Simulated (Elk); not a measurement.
A self-consistent single point of KCl (I4mm, 2 atoms in the cell) with Elk.

Method: PBE, all-electron FP-LAPW, Elk's shipped species files, APW+lo basis with extra local orbitals in Elk.

```yaml
crystal:
  lattice:
    - [0.00000, 3.13557, 3.13557]
    - [3.13557, 0.00000, 3.13557]
    - [3.13557, 3.13557, 0.00000]
  atoms:
    - { symbol: K, position: [0.00797, 0.00797, 0.99203] }
    - { symbol: Cl, position: [0.50000, 0.50000, 0.50000] }
```

Reference input (self-consistent single point, DFT, PBE, all-electron FP-LAPW, Elk's shipped species files, APW+lo basis with extra local orbitals): xctype = 20; rgkmax = 7.5; swidth = 0.000734986 Ha; ngridk = 3 3 3; gmaxvr = 14 1/bohr; nxlo = 2; lorbcnd = true; lmaxi = 3; maxscl = 100. This run's input differs from it in these lines:

```diff
@@ -48,3 +48,3 @@
 ngridk
-  3 3 3
+  5 5 5
```

Output (repeated stretches shortened):

```
│ Self-consistent loop started │
│ Loop number : 1 │
 total energy                :     -1068.29229015
│ Loop number : 2 │
 total energy                :     -1068.23973535
RMS change in Kohn-Sham potential (target) :   0.3674057172     (  0.1000000000E-05)
Absolute change in total energy (target)   :   0.5255480269E-01 (  0.1000000000E-03)
│ Loop number : 3 │
 total energy                :     -1067.38578000
RMS change in Kohn-Sham potential (target) :   0.2971514876     (  0.1000000000E-05)
Absolute change in total energy (target)   :   0.8670940491     (  0.1000000000E-03)
│ Loop number : 4 │
   [... lines left out ...]
Absolute change in total energy (target)   :   0.5012840838E-03 (  0.1000000000E-03)
│ Loop number : 13 │
 total energy                :     -1063.85860823
RMS change in Kohn-Sham potential (target) :   0.1242134589E-06 (  0.1000000000E-05)
Absolute change in total energy (target)   :   0.1500661815E-03 (  0.1000000000E-03)
│ Loop number : 14 │
 total energy                :     -1063.85860668
RMS change in Kohn-Sham potential (target) :   0.3992174240E-07 (  0.1000000000E-05)
Absolute change in total energy (target)   :   0.3906737470E-04 (  0.1000000000E-03)
Convergence targets achieved

│ Loop number : 15 │

Energies :
 Fermi                       :    -0.123374069357E-01
 total energy                :     -1063.85860682

Density of states at Fermi energy :   0.1360772336E-06
 (states/Hartree/unit cell)

Estimated indirect band gap :   0.1914653326
 from k-point      1 to k-point      1
Estimated direct band gap   :   0.1914653326
 at k-point      1

Charges :
 core                        :    20.00000000
 valence                     :    16.00000000
 interstitial                :    2.718850122
 muffin-tins (core leakage)
  species :    1 (K)
   atom    1                 :    17.59986747     (  0.1138832086E-06)
  species :    2 (Cl)
   atom    1                 :    15.68128241     (  0.1538415340E-04)
 total in muffin-tins        :    33.28114988
 total calculated charge     :    36.00419777
 total charge                :    36.00000000
 error                       :   0.4197768767E-02

│ Self-consistent loop stopped │
```

The run converged in 15 iterations. The count includes the last loop, which Elk runs after its targets are met. Against the reference run the free energy goes down by 1.2 meV/atom and the gap on the mesh moves little (5.208 to 5.210 eV).

The starting cell has typed, rounded lattice constants, without a prior relaxation at this level. Its lattice was rescaled by up to half a per cent. One atom was moved a little off its site on purpose. Values depend on the basis (sphere radii, cutoffs, local orbitals), which need not be converged.
